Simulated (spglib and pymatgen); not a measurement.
```cif
data_Co12Li2P7
_chemical_formula_sum 'Li2 Co12 P7'
_space_group_name_H-M_alt 'P-6'
_space_group_IT_number 174
_space_group_name_Hall 'P -6'
_cell_length_a 8.89291
_cell_length_b 8.89291
_cell_length_c 3.48565
_cell_angle_alpha 90.000
_cell_angle_beta 90.000
_cell_angle_gamma 120.000
loop_
_atom_site_label
_atom_site_type_symbol
_atom_site_symmetry_multiplicity
_atom_site_Wyckoff_symbol
_atom_site_fract_x
_atom_site_fract_y
_atom_site_fract_z
_atom_site_occupancy
Li1 Li 1 a 0.00000 0.00000 0.00000 1
Li2 Li 1 d 0.33333 0.66667 0.50000 1
Co1 Co 3 j 0.10270 0.39500 0.00000 1
Co2 Co 3 j 0.39030 0.21530 0.00000 1
Co3 Co 3 k 0.22770 0.28170 0.50000 1
Co4 Co 3 k 0.53590 0.10410 0.50000 1
P1 P 3 j 0.08030 0.62700 0.00000 1
P2 P 3 k 0.25890 0.04420 0.50000 1
P3 P 1 e 0.66667 0.33333 0.00000 1
```

Q: List the strongest reflections for neutron radiation (λ = 1.5401 Å).

A: Simulated powder pattern, neutron, λ = 1.5401 Å (kinematic, ideal powder, no thermal factors, coherent scattering alone; the 30 strongest lines at most, above 1 %, up to 2θ = 90°):

```
2θ (°)  d (Å)  I/Imax (%)                    hkl
------  -----  ----------  ---------------------
11.48   7.701          23             (1 0 -1 0)
19.95   4.446          38             (1 1 -2 0)
23.07   3.851         5.5             (2 0 -2 0)
28.07   3.176          51             (1 0 -1 1)
30.68   2.911          51  (1 2 -3 0)+(2 1 -3 0)
32.61   2.743          16             (1 1 -2 1)
40.32   2.234          51  (1 2 -3 1)+(2 1 -3 1)
43.74   2.067          27             (3 0 -3 1)
47.15   1.925         8.0             (4 0 -4 0)
48.51   1.874        10.0             (2 2 -4 1)
50.02   1.821         100  (3 1 -4 1)+(1 3 -4 1)
51.68   1.767          19  (3 2 -5 0)+(2 3 -5 0)
52.44   1.743          41                 (0002)
54.38   1.685          59             (4 0 -4 1)
54.54   1.681          55  (4 1 -5 0)+(1 4 -5 0)
56.66   1.623          11             (1 1 -2 2)
58.50   1.576          34  (2 3 -5 1)+(3 2 -5 1)
61.15   1.514          14  (1 4 -5 1)+(4 1 -5 1)
61.99   1.495          30  (1 2 -3 2)+(2 1 -3 2)
63.89   1.455          24  (2 4 -6 0)+(4 2 -6 0)
73.16   1.292         8.3             (4 0 -4 2)
73.73   1.284         8.8             (6 0 -6 0)
76.72   1.241          22  (3 2 -5 2)+(2 3 -5 2)
77.28   1.233          11  (5 2 -7 0)+(2 5 -7 0)
79.07   1.210          66  (4 1 -5 2)+(1 4 -5 2)
80.64   1.190         7.3  (4 3 -7 1)+(3 4 -7 1)
84.17   1.149         8.8             (1 0 -1 3)
87.15   1.117          33  (2 4 -6 2)+(4 2 -6 2)
87.56   1.113          20  (1 6 -7 1)+(6 1 -7 1)
88.84   1.100          36  (7 0 -7 0)+(5 3 -8 0)
```

Structure: Materials Project mp-1191829, relaxed with DFT. By spglib and pymatgen, symprec 0.01 Å.
